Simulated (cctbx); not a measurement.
**Which space group?**

Cell: a = 8.2410 Å, b = 8.2410 Å, c = 8.2410 Å, α = 90.00°, β = 90.00°, γ = 90.00°. Expected content of the cell: Ce2 Ga8 P24.

Simulated single-crystal data (cctbx): Mo Kα, λ = 0.71073 Å, to d = 0.77 Å, 70 % of the full sphere, strongest reflection 70000 counts, noise from counting, a 6 % proportional error and a noise floor of 8 counts (s.d.); no absorption, some extinction.

Tests on the unmerged data give:

```text
3599 reflections to d = 0.772 A
centring   violations  <I/sigma> of those
    A        889 of  1794      7.7
    B        893 of  1814      7.6
    C        886 of  1800      7.5
    I          0 of  1807     -0.0
    R       1209 of  2414      7.7
    F       1334 of  2704      7.6
Laue class    unique    Rint  (classes that these axes allow; Friedel mates merged)
I 1 2/m 1         679   0.040
I 1 1 2/m         683   0.040
I 2/m 1 1         681   0.041
I m m m           391   0.043
I 4/m             349   0.043
I 4/m m m         216   0.045
I m -3            133   0.047
I m -3 m           86   0.047
space group    extra absences  I>4sigma  <I/sigma>
I 4 3 2                 0          0         -  acentric
I -4 3 m                0          0         -  acentric
I m -3 m                0          0         -  centric
Wilson B = 0.82 A^2   <|E^2-1|> = 0.711 (0.968 centric, 0.736 acentric)   E^2>4: 0.0 %
shell (A)         n   <I/sigma>
 5.83 - 1.47     16     54.4
 1.47 - 1.17     12     63.1
 1.17 - 1.02     12     69.1
 1.02 - 0.93     13     74.4
 0.93 - 0.86     11     65.4
 0.86 - 0.81     10     56.2
 0.81 - 0.77     12     70.5
```

Q: Read the symmetry from these tables.

The reflections that I centring forbids are absent (⟨I/σ⟩ near 0), so the lattice is I.

Rint stays low (0.040 to 0.047) up to I m -3 m, the highest class in these axes.

3 settings pass the absence test. No glide or screw absences show, which leaves I 4 3 2, I -4 3 m and I m -3 m.

⟨|E²−1|⟩ = 0.711 leans to a non-centrosymmetric structure. Here that hint misleads, because twinning averages intensities and lowers the statistic. The Wilson B of 0.82 Å² means U ≈ 0.0104 Å².

The true group is Im-3 (no. 204), Laue class m-3, centrosymmetric. It isn't in the list: the twinning raises the apparent Laue symmetry.

The crystal is twinned by the law (0 0 -1 0 -1 0 -1 0 0) with a minor fraction of 0.5; Rint in the higher class falls towards the noise as the fraction nears 1/2.

This is a model crystal, built by substitution and not relaxed, with assumed displacement parameters.

Cost of the run (cctbx, space-group search, CeGa4P12): 0.32 s of wall time on 1 thread of Arm Neoverse V2, shared host.

[Logs are printed without paths, hosts, clocks, repeated set-up lines and the standing remarks that a program may print on its own settings, such as how far it seeks lower states.]
